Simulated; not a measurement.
DFT, PBE, plane waves, the program's default PAW files: LaSc3(BO3)4, atoms displaced (from the phase in space group 155, mp-10348) (B4O12Sc3La), 20 atoms. Basis and mesh were picked for this test and aren't claimed converged.

| Property | Value |
|---|---|
| cell | 6.26, 6.26, 6.26 Å; 103.4, 103.4, 103.4° |
| distance to the nearest atom | 1.31 to 2.44 Å |
| task | single point |
| k mesh | 4×4×4 |
| hamiltonian.xc | pbe |
| kind of files | paw |
| scf.occupations.method | fermi_dirac |
| scf.occupations.width | 0.05 eV |
| output.forces | true |
| binding of workers (--pin) | off |
| k-point pools (--kpoint-pools) | 1 |
| memory maximum (--max-ram) | 8GiB |
| accuracy | medium (default) |
| basis.precision | auto (default) |
| basis.xc_grid | 2 (default) |
| scf.mixing.algorithm | auto (default) |
| scf.mixing.preconditioner | auto (default) |
| scf.convergence.dr2_threshold | 2.2145e-07 (default) |
| scf.lower_state_search | light (default) |
| k-points after symmetry | 36 |
| bands at the start | 84 |
| electrons | 128 |
| plane waves at Γ | 4359 |
| cutoff (eV) | 420 |
| FFT grid | 45×45×45 |
| symmetry operations | 1 |

One run each.

All on 4 threads. Base settings, kept where nothing else is said: scf.eigensolver.kind = auto (default), scf.eigensolver.mixed_precision = false (default), scf.eigensolver.cushion = auto (default), scf.eigensolver.full_accuracy = false (default), scf.algorithm = auto (default) (scf.eigensolver.max_subspace_factor, scf.eigensolver.real_solve not set). The settings tried:
- scf.algorithm = density_mixing
- scf.eigensolver.full_accuracy = true
- scf.algorithm = direct_min
- the base settings
- scf.eigensolver.kind = davidson
- scf.eigensolver.kind = davidson, scf.eigensolver.max_subspace_factor = 2
- scf.eigensolver.kind = davidson, scf.eigensolver.cushion = true
- scf.eigensolver.kind = davidson, scf.eigensolver.max_subspace_factor = 6
- scf.eigensolver.real_solve = false
- scf.eigensolver.kind = davidson, scf.eigensolver.mixed_precision = true
- scf.eigensolver.mixed_precision = true

Question: Name the extremes by applications of H to a band: fewest, most, and any that don't converge.

Answer: Fewest applications of H to a band, with those close behind: scf.eigensolver.real_solve = false (46984); the base settings (47018); scf.algorithm = density_mixing (47018). Most among those that reach the base run's result: scf.algorithm = direct_min (149318). All converged.

```csv
setting,applications of H to a band,"SCF iterations (all cycles of the run, searches included)",end
scf.eigensolver.real_solve = false,46984,7,converged
the base settings,47018,7,converged
scf.algorithm = density_mixing,47018,7,converged
"scf.eigensolver.kind = davidson, scf.eigensolver.mixed_precision = true",65697,7,converged
scf.eigensolver.mixed_precision = true,65697,7,converged
"scf.eigensolver.kind = davidson, scf.eigensolver.cushion = true",67812,7,converged
"scf.eigensolver.kind = davidson, scf.eigensolver.max_subspace_factor = 6",68028,7,converged
scf.eigensolver.kind = davidson,71004,7,converged
"scf.eigensolver.kind = davidson, scf.eigensolver.max_subspace_factor = 2",93396,9,converged
scf.eigensolver.full_accuracy = true,113313,7,converged
scf.algorithm = direct_min,149318,7,converged
```

An iteration's cost differs between solvers, so these counts don't give the time.

Keys are those of the program.
